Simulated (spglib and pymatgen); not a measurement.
Simulated powder pattern, Co Kα, λ = 1.79026 Å (kinematic, ideal powder, no thermal factors, no anomalous dispersion; the 14 strongest lines at most, above 1 %, up to 2θ = 90°):

```
2θ (°)  I/Imax (%)
------  ----------
19.63           27
20.60           24
22.49           28
28.31           54
33.65          100
34.37           24
35.41           44
36.49           46
36.93           48
39.87           33
40.93           40
41.19           37
41.61           24
41.90           46
```

Q: Pick the candidate that matches the pattern.
A) CeTl(PS3)2, P2₁/c (No. 14), a = 12.1887 Å, b = 7.5466 Å, c = 11.4716 Å, α = γ = 90.00°, β = 109.47°
B) CeTl(PSe3)2, P2₁/c (No. 14), a = 12.5062 Å, b = 7.8652 Å, c = 12.0081 Å, α = γ = 90.00°, β = 109.69°
C) NaCe(PSe3)2, P2₁/c (No. 14), a = 12.2893 Å, b = 7.7901 Å, c = 11.8184 Å, α = γ = 90.00°, β = 111.56°

A: B, CeTl(PSe3)2, P2₁/c (No. 14), a = 12.5062 Å, b = 7.8652 Å, c = 12.0081 Å, α = γ = 90.00°, β = 109.69°

Other candidates: CeTl(PS3)2, DFT-relaxed, Materials Project mp-1194799; NaCe(PSe3)2, DFT-relaxed, Materials Project mp-569618.

The structure is the DFT-relaxed one (GGA, GGA+U or r2SCAN) of Materials Project entry mp-1195195. (spglib and pymatgen; tolerance 0.01 Å.)
